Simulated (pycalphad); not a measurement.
Computed with pycalphad from the COST 507 light-alloy database (1999), at 1 atm. The database dates from 1999; later assessments differ in places, in temperatures and in the compounds included. The system is extrapolated from its subsystems; higher-order compounds may be missing. Kinetics are ignored, which matters at the lower temperatures.

Molar enthalpy of Mg-10.77Cu-5.24Li-3.27Al (at.%) in equilibrium (SER reference):

```tsv
T (K)	H (kJ/mol)	phases
1050	27.21	liquid
1010	25.88	liquid
970	24.54	liquid
930	23.21	liquid
890	21.89	liquid
850	20.60	liquid
830	19.97	liquid
810	19.35	liquid
770	11.13	hcp + liquid + LAVES_C15
750	8.34	hcp + LAVES_C15 + CUMG2
730	7.73	hcp + LAVES_C15 + CUMG2
690	6.54	hcp + LAVES_C15 + CUMG2
650	5.37	hcp + LAVES_C15 + CUMG2
610	4.22	hcp + LAVES_C15 + CUMG2
570	3.09	hcp + LAVES_C15 + CUMG2
530	1.98	hcp + LAVES_C15 + CUMG2
490	0.88	hcp + LAVES_C15 + CUMG2
450	-0.20	hcp + LAVES_C15 + CUMG2
410	-1.26	hcp + LAVES_C15 + CUMG2
370	-2.30	hcp + LAVES_C15 + CUMG2
```

Cooling from 810 K to 750 K, across the freezing range, releases 11.0 kJ/mol, or 397 J/g. The slope is 31 J/(mol K) in the liquid and 30 J/(mol K) just below the solidus, where it includes any heat of precipitation. Liquidus 804 K, solidus 762 K. Changes were sought between steps of 20 K, so a narrower field can be missed.

Database names, with the compositions (at.%) that they take in these runs: LAVES_C15: Cu 45-48 Mg 33 Al 18-22; CUMG2: Mg 67 Cu 33.
